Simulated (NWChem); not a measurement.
C3H6BN; SMILES CB1C=NC1

```xyz
11

C     -0.0438    -1.9339     0.1448
B     -0.0160    -0.4396    -0.3129
C     -1.0524     0.6911    -0.2255
N     -0.1340     1.3747     0.3949
C      1.0794     0.6971    -0.1529
H      0.7689    -2.5117    -0.3235
H     -1.0016    -2.4401    -0.0438
H      0.1430    -1.9685     1.2337
H     -2.1182     0.9446    -0.1681
H      1.4148     1.2161    -1.0593
H      1.9120     0.6087     0.5622
```
Atoms are numbered in this order, from 1.

Results from NWChem. Medium grid unless said otherwise, to which SCAN and Minnesota functionals are sensitive. Coordinates come from a PBE0/def2-SVP optimisation. Hybrids' shares of exact exchange are those that their runs print; pure functionals count as 0. The functionals differ in more than this share.

```
row               share of exact exchange  highest occupied level (eV)
----------------  -----------------------  ---------------------------
PBE/def2-SVP                         0.00                        -5.49
BP86/def2-SVP                        0.00                        -5.59
TPSSh/def2-SVP                       0.10                        -6.13
B3LYP/def2-SVP                       0.20                     withheld
r2SCAN0/def2-SVP                     0.25                        -7.06
```

**Question.** Fit a straight line of the last column on the one before it, predict the withheld value, and compare with the run.

**Answer.** 
1. Means of the 4 shown rows: x = 0.087, y = -6.067. Slope Σ(x − x̄)(y − ȳ)/Σ(x − x̄)² = -0.2544/0.04188 = -6.075; intercept -5.536.
2. The shown rows scatter about the line by 0.036 (root mean square); the largest residual is -0.05, at BP86/def2-SVP.
3. At x = 0.20 (B3LYP/def2-SVP; inside the shown range) the line gives -6.75.
4. The run gives -6.62, +0.13 from the line, 3.6 times the scatter.
